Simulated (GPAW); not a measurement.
**Parameter sweep on Mg5Te (R32, 6 atoms in the cell)**

```yaml
crystal:
  lattice:
    - [2.78886, 1.61015, 5.28499]
    - [-2.78886, 1.61015, 5.28499]
    - [0.00000, -3.22030, 5.28499]
  atoms:
    - { symbol: Mg, position: [0.66845, 0.33155, 0.00000] }
    - { symbol: Mg, position: [0.00000, 0.66845, 0.33155] }
    - { symbol: Mg, position: [0.33155, 0.00000, 0.66845] }
    - { symbol: Mg, position: [0.17019, 0.17019, 0.17019] }
    - { symbol: Mg, position: [0.82981, 0.82981, 0.82981] }
    - { symbol: Te, position: [0.50000, 0.50000, 0.50000] }
```

Base run A: LDA (Perdew-Wang 92), GPAW PAW datasets LDA (gpaw-data 1.0.1) in GPAW 25.7.0, self-consistent single point.

Its settings: mode = pw; ecut = 800 eV; xc = LDA; kpts = 4 4 4; mesh shift (steps) = 0 0 0; occupations.name = methfessel-paxton; occupations.width = 0.2 eV; occupations.order = 0; nbands = -12; convergence.density = 1e-05 e/electron; convergence.energy = 1e-05 eV/electron; symmetry.symmorphic = false; symmetry.tolerance = 0.0005; maxiter = 100.

The starting cell comes from a database of computed structures (which also holds hypothetical and non-ambient phases and stackings), without a prior relaxation at this level. The run gives no clean gap (levels at the Fermi energy touch, overlap or are partly filled at this smearing), which alone does not show that the compound is a metal.

Absolute energies have different zeros for different potentials, functionals, Hubbard and dispersion terms and are not compared across them.

Runs:
- B: xc: LDA → PBEsol; potentials: GPAW PAW datasets PBEsol (made by gpaw-setup) [PBEsol]
- C: xc: LDA → RPBE; potentials: GPAW PAW datasets RPBE (gpaw-data 1.0.1) [RPBE]
- D: xc: LDA → revPBE; potentials: GPAW PAW datasets revPBE (gpaw-data 1.0.1) [revPBE]
- E: xc: LDA → BLYP; potentials: GPAW PAW datasets BLYP (made by gpaw-setup) [BLYP]
- F: xc: LDA → MGGA_X_R2SCAN+MGGA_C_R2SCAN; potentials: GPAW PAW datasets PBE (gpaw-data 1.0.1) [r2SCAN]
- G: xc: LDA → PW91; potentials: GPAW PAW datasets PW91 (made by gpaw-setup) [PW91]
- H: xc: LDA → vdW-DF2 (libvdwxc); potentials: GPAW PAW datasets PBE (gpaw-data 1.0.1) [vdW-DF2]
- I: xc: LDA → vdW-DF-cx (libvdwxc); potentials: GPAW PAW datasets PBE (gpaw-data 1.0.1) [vdW-DF-cx]

```
run  pressure (GPa)  largest force (eV/Å)  rough core time (s)
---  --------------  --------------------  -------------------
A             -2.19                 0.027                  100
B               ___                 0.014                  200
C              1.22                 0.030                  100
D               ___                 0.029                  100
E               ___                 0.062                  100
F             -0.57                 0.015                  500
G              0.14                 0.024                  200
H              1.85                 0.074                  100
I              0.13                 0.022                  100
```

Task: What belongs in the gaps?

Result: 
- B, pressure (GPa): -0.90
- D, pressure (GPa): 1.00
- E, pressure (GPa): 1.66
